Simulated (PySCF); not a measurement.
Gas-phase reaction: 2 CrO3 + 4 F → 2 CrO2F2 + O2

Computed with PySCF and rigid-rotor harmonic-oscillator thermochemistry at 1 bar. † marks an energy on the PBE0/def2-TZVP geometry and frequencies; other levels use their own. MP2 and CCSD(T) freeze the core. Open shells (unrestricted): F (multiplicity 2), O2 (multiplicity 3); the rest are closed-shell singlets. Spin-orbit splitting is ignored; it lowers the true energy and changes the entropy of F. B3LYP is the form with VWN-RPA correlation. MP2 isn't extrapolated to the basis-set limit. CCSD(T) isn't extrapolated to the basis-set limit. Strong static correlation: CrO3. Warning, large T1 diagnostic: CrO2F2, CrO3 (CCSD(T)/def2-TZVPP†).

```csv
level,"ΔH°(298 K), kJ"
B3LYP/def2-TZVP†,[?]
BLYP/def2-TZVP†,[?]
CCSD(T)/def2-TZVPP†,-1370
HF/def2-TZVP†,-974
MP2/def2-TZVPP†,-1452
PBE/def2-SVP,-1584
PBE0/def2-SVP†,[?]
r2SCAN/def2-TZVP†,[?]
ωB97M-V/def2-TZVP†,-1443
```

Problem. Some entries are withheld; supply them.

Solution. 
- B3LYP/def2-TZVP†, ΔH°(298 K), kJ: -1435
- BLYP/def2-TZVP†, ΔH°(298 K), kJ: -1495
- PBE0/def2-SVP†, ΔH°(298 K), kJ: -1441
- r2SCAN/def2-TZVP†, ΔH°(298 K), kJ: -1504
